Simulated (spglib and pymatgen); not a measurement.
NaSrPO4: a form to analyse

The cell below is in an arbitrary setting: basis, origin, orientation and order of atoms are not standard.

```yaml
crystal:
  lattice:
    - [0.00000, 0.00000, 9.77444]
    - [0.00000, -5.50831, 0.00000]
    - [7.11679, 5.50831, 9.77444]
  atoms:
    - { symbol: Na, position: [0.83905, 0.71999, 0.76166] }
    - { symbol: Na, position: [0.48991, 0.06913, 0.61080] }
    - { symbol: Na, position: [0.34769, 0.56913, 0.11080] }
    - { symbol: Na, position: [0.69683, 0.21999, 0.26166] }
    - { symbol: O, position: [0.24454, 0.35936, 0.63268] }
    - { symbol: O, position: [0.02731, 0.88300, 0.92467] }
    - { symbol: O, position: [0.15943, 0.40612, 0.94779] }
    - { symbol: O, position: [0.63744, 0.42976, 0.73978] }
    - { symbol: O, position: [0.85999, 0.19964, 0.74131] }
    - { symbol: O, position: [0.63744, 0.96646, 0.73978] }
    - { symbol: O, position: [0.32675, 0.08948, 0.13115] }
    - { symbol: O, position: [0.47015, 0.58948, 0.63115] }
    - { symbol: O, position: [0.94220, 0.46646, 0.23978] }
    - { symbol: O, position: [0.00419, 0.90612, 0.44779] }
    - { symbol: O, position: [0.24454, 0.82266, 0.63268] }
    - { symbol: O, position: [0.94220, 0.92976, 0.23978] }
    - { symbol: O, position: [0.71659, 0.69964, 0.24131] }
    - { symbol: O, position: [0.18255, 0.38300, 0.42467] }
    - { symbol: O, position: [0.54930, 0.32266, 0.13268] }
    - { symbol: O, position: [0.54930, 0.85936, 0.13268] }
    - { symbol: P, position: [0.40289, 0.16417, 0.20584] }
    - { symbol: P, position: [0.24463, 0.66417, 0.70584] }
    - { symbol: P, position: [0.78385, 0.12495, 0.66662] }
    - { symbol: P, position: [0.94211, 0.62495, 0.16662] }
    - { symbol: Sr, position: [0.90399, 0.38548, 0.92715] }
    - { symbol: Sr, position: [0.88583, 0.40364, 0.44531] }
    - { symbol: Sr, position: [0.30091, 0.88548, 0.42715] }
    - { symbol: Sr, position: [0.28275, 0.90364, 0.94531] }
```

Q: Determine the space group and list the independent atoms.

A: Orthorhombic, point group mmm, Pearson symbol oP28; the primitive cell holds 28 atoms. Sites, in one of the equivalent choices of origin:

Space group Pnma (No. 62); a = 7.1168 Å, b = 5.5083 Å, c = 9.7744 Å, α = β = γ = 90.00°

| atom | site | symmetry | x | y | z |
|---|---|---|---|---|---|
| Na | 4c | .m. | 0.1746 | 0.2500 | 0.4289 |
| Sr | 4c | .m. | 0.0091 | 0.7500 | 0.1985 |
| P | 4c | .m. | 0.2304 | 0.2500 | 0.0791 |
| O | 8d | 1 | 0.3035 | 0.0183 | 0.1524 |
| O | 4c | .m. | 0.0116 | 0.2500 | 0.0776 |
| O | 4c | .m. | 0.1949 | 0.7500 | 0.4283 |

Structure: Materials Project mp-1210115, relaxed with DFT. Worked out with spglib and pymatgen to 0.01 Å.
